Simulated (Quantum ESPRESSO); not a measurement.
A self-consistent single point of ZnSiP2 (I-42d, 8 atoms in the cell) with Quantum ESPRESSO.

Method: PBE, PSlibrary ultrasoft (PBE) pseudopotentials (plane waves; Quantum ESPRESSO).

The change in words: lattice scaled by 1.03. Reference geometry:
```
CELL_PARAMETERS angstrom
      2.70000    -2.70000     5.22000
      2.70000     2.70000     5.22000
     -2.70000    -2.70000     5.22000
ATOMIC_POSITIONS crystal
  Zn 0.00000 0.00000 0.00000
  Zn 0.50000 0.25000 0.75000
  Si 0.00000 0.50000 0.50000
  Si 0.50000 0.75000 0.25000
  P  0.51900 0.85600 0.87500
  P  0.98100 0.62500 0.14400
  P  0.48100 0.39400 0.37500
  P  0.01900 0.12500 0.60600
```

Reference input (self-consistent single point, DFT, PBE, plane waves, PSlibrary ultrasoft (PBE) pseudopotentials): ecutwfc = 50 Ry; ecutrho = 300 Ry; occupations = smearing; smearing = gaussian; degauss = 0.0036749 Ry; K_POINTS = automatic 4 4 4 0 0 0; conv_thr = 1e-10 Ry; mixing_beta = 0.5. This run's input differs from it in these lines:

```diff
@@ -10,4 +10,4 @@
     ibrav = 7,
-    A = 5.40000000,
-    C = 10.44000000,
+    A = 5.56200000,
+    C = 10.75320000,
     nat = 8,
```

Output (repeated stretches shortened):

```
     Self-consistent Calculation

     iteration #  1     ecut=    50.00 Ry     beta= 0.50

     Threshold (ethr) on eigenvalues was too large:
     Diagonalizing with lowered threshold

     total energy              =    -375.85336574 Ry
     estimated scf accuracy    <       0.22227667 Ry

     iteration #  2     ecut=    50.00 Ry     beta= 0.50

     total energy              =    -375.87997574 Ry
     estimated scf accuracy    <       0.03559337 Ry

     iteration #  3     ecut=    50.00 Ry     beta= 0.50

     total energy              =    -375.88516520 Ry
     estimated scf accuracy    <       0.00850140 Ry

   [... 7 blocks of this kind left out ...]

     iteration # 11     ecut=    50.00 Ry     beta= 0.50

     total energy              =    -375.88629464 Ry
     estimated scf accuracy    <          3.3E-10 Ry

     iteration # 12     ecut=    50.00 Ry     beta= 0.50
     End of self-consistent calculation

     the Fermi energy is     6.1941 ev

!    total energy              =    -375.88629464 Ry
     estimated scf accuracy    <          6.2E-12 Ry
     smearing contrib. (-TS)   =      -0.00000000 Ry
     internal energy E=F+TS    =    -375.88629464 Ry

     convergence has been achieved in  12 iterations

     Forces acting on atoms (cartesian axes, Ry/au):

     atom    1 type  1   force =     0.00000000   -0.00000000    0.00000000
     atom    2 type  1   force =    -0.00000000    0.00000000    0.00000000
     atom    3 type  2   force =    -0.00000000    0.00000000   -0.00000000
     atom    4 type  2   force =    -0.00000000    0.00000000    0.00000000
     atom    5 type  3   force =     0.00000000   -0.00180340    0.00000000
   [... lines left out ...]

     Total force =     0.003607     Total SCF correction =     0.000002

          total   stress  (Ry/bohr**3)                   (kbar)     P=      -55.97
  -0.00038869   0.00000000   0.00000000          -57.18        0.00        0.00
   0.00000000  -0.00038869   0.00000000            0.00      -57.18        0.00
   0.00000000   0.00000000  -0.00036396            0.00        0.00      -53.54

   JOB DONE.
```

The run converged in 12 iterations. Against the reference run the free energy goes up by 23.3 meV/atom, the pressure goes from 1.14 to -5.60 GPa, the largest force goes from 0.146 to 0.046 eV/Å and the gap on the mesh goes from 1.299 to 1.469 eV. The full log also holds: “c_bands:  2 eigenvalues not converged”.

The starting cell has typed, rounded lattice constants, without a prior relaxation at this level. For this run, on top of that: lattice scaled by 1.03.

Cost on one core of a shared machine: roughly 3 min.
